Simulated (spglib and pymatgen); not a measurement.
NdSnRh structure problem

The cell below is in an arbitrary setting: basis, origin, orientation and order of atoms are not standard.

```yaml
crystal:
  lattice:
    - [-0.68345, -5.89071, -6.13738]
    - [-10.12776, 7.97926, 4.17393]
    - [2.88100, -3.75458, -5.74599]
  atoms:
    - { symbol: Nd, position: [0.10520, 0.78458, 0.93271] }
    - { symbol: Nd, position: [0.69179, 0.19799, 0.34612] }
    - { symbol: Nd, position: [0.27838, 0.61140, 0.99976] }
    - { symbol: Rh, position: [0.52513, 0.86466, 0.92620] }
    - { symbol: Rh, position: [0.85846, 0.53133, 0.59287] }
    - { symbol: Rh, position: [0.69179, 0.19799, 0.75953] }
    - { symbol: Sn, position: [0.19179, 0.19799, 0.50851] }
    - { symbol: Sn, position: [0.94281, 0.44697, 0.75749] }
    - { symbol: Sn, position: [0.44077, 0.94901, 0.51259] }
```

Q: What is the symmetry of this crystal? Give space group, standard cell and sites.

A: Hexagonal, point group -6m2, Pearson symbol hP9; the primitive cell holds 9 atoms. Sites, in one of the equivalent choices of origin:

Space group P-62m (No. 189); a = b = 7.4440 Å, c = 4.1739 Å, α = β = 90.00°, γ = 120.00°

```csv
atom,site,symmetry,x,y,z
Nd,3f,m2m,0.0000,0.5866,0.0000
Sn,3g,m2m,0.7510,0.7510,0.5000
Rh,1a,-62m,0.0000,0.0000,0.0000
Rh,2d,-6..,0.3333,0.6667,0.5000
```

The structure is the DFT-relaxed one (GGA, GGA+U or r2SCAN) of Materials Project entry mp-567214. By spglib and pymatgen, symprec 0.01 Å.
